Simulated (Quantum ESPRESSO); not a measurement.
**What a tighter setting buys: K_POINTS, MgGa3 (Pmm2, 4 atoms in the cell)**

```
CELL_PARAMETERS angstrom
      3.00532     0.00000     0.00000
      0.00000     4.88751     0.00000
      0.00000     0.00000     4.93864
ATOMIC_POSITIONS crystal
  Mg 0.00000 0.50000 0.33751
  Ga 0.00000 0.00000 0.98988
  Ga 0.50000 0.00000 0.50078
  Ga 0.50000 0.50000 0.83850
```

Method of the run: LDA (PZ), GBRV 1.5 ultrasoft (LDA) pseudopotentials (plane waves; Quantum ESPRESSO).

Base settings: ecutwfc = 50 Ry; ecutrho = 250 Ry; occupations = smearing; smearing = gauss; degauss = 0.0073499 Ry; potentials = {Mg: mg_lda_v1.4.uspp.F.UPF, Ga: ga_lda_v1.4.uspp.F.UPF}; K_POINTS = automatic 8 5 5 0 0 0; conv_thr = 1e-09 Ry; mixing_beta = 0.3.

Misses are taken against the tightest run, automatic 17 11 11 0 0 0, which need not be fully converged itself. The energy is the free energy per atom.

The count of work is k-points × plane waves × bands × iterations; it is no time, and leaves out set-up, grids and terms that scale otherwise. Core times come from one kind of shared machine and are given to one figure; runs under 30 s give none.

The starting cell comes from a database of computed structures (which also holds hypothetical and non-ambient phases and stackings), without a prior relaxation at this level.

The runs (K_POINTS): automatic 1 1 1 0 0 0 | automatic 2 1 1 0 0 0 | automatic 3 2 2 0 0 0 | automatic 4 3 3 0 0 0 | automatic 5 3 3 0 0 0 | automatic 6 4 4 0 0 0 | automatic 7 5 5 0 0 0 | automatic 8 5 5 0 0 0 | automatic 9 6 6 0 0 0 | automatic 10 7 7 0 0 0 | automatic 12 8 8 0 0 0 | automatic 14 9 9 0 0 0 | automatic 17 11 11 0 0 0.

Q: Which is the coarsest setting among those run that, with all tighter ones, holds the energy within 20 meV/atom of the reference, and what does it save?

A: automatic 6 4 4 0 0 0, off by 16 meV/atom; it needs 0.11 of the reference's count of work and about 0.1 of the reference's time.

Q: Which is the coarsest setting among those run that, with all tighter ones, holds the energy within 5 meV/atom of the reference, and what does it save?

A: automatic 10 7 7 0 0 0, off by 1.6 meV/atom; it needs 0.27 of the reference's count of work and about 0.3 of the reference's time. The coarser automatic 8 5 5 0 0 0 also lies inside, but a setting between leaves the range again, so that is luck.

Q: For at most 0.2 times the reference's count of work, which run misses the energy least?

A: automatic 8 5 5 0 0 0, with a miss of 0.24 meV/atom at a count of 0.14.

Q: What does the step from automatic 7 5 5 0 0 0 to automatic 12 8 8 0 0 0 buy?

A: It takes the miss in the energy from 9.0 to 2.9 meV/atom, for 4.9 times the count of work and roughly 3 times the time.

```
K_POINTS                  energy less reference (meV/atom)  pressure less reference (GPa)  largest difference in the force on any atom (eV/Å)  count of work / reference  core time / reference (rough)
------------------------  --------------------------------  -----------------------------  --------------------------------------------------  -------------------------  -----------------------------
automatic 1 1 1 0 0 0                             -1641.94                         -10.28                                               1.051                     0.0031                              –
automatic 2 1 1 0 0 0                              1054.84                           7.25                                               2.033                     0.0072                              –
automatic 3 2 2 0 0 0                                65.67                          -1.75                                               0.996                      0.029                              –
automatic 4 3 3 0 0 0                                59.73                           0.57                                               0.085                      0.037                              –
automatic 5 3 3 0 0 0                               -43.45                          -1.12                                               0.111                      0.037                              –
automatic 6 4 4 0 0 0                                15.57                           0.42                                               0.194                       0.11                            0.1
automatic 7 5 5 0 0 0                                -9.01                           0.12                                               0.182                       0.11                            0.2
automatic 8 5 5 0 0 0                                -0.24                           0.17                                               0.054                       0.14                            0.2
automatic 9 6 6 0 0 0                                -5.55                           0.07                                               0.020                       0.23                            0.2
automatic 10 7 7 0 0 0                                1.56                          -0.08                                               0.016                       0.27                            0.3
automatic 12 8 8 0 0 0                                2.93                           0.08                                               0.025                       0.54                            0.6
automatic 14 9 9 0 0 0                               -1.24                           0.06                                               0.022                       0.62                            0.6
automatic 17 11 11 0 0 0                              0.00                           0.00                                               0.000                        1.0                              1
```
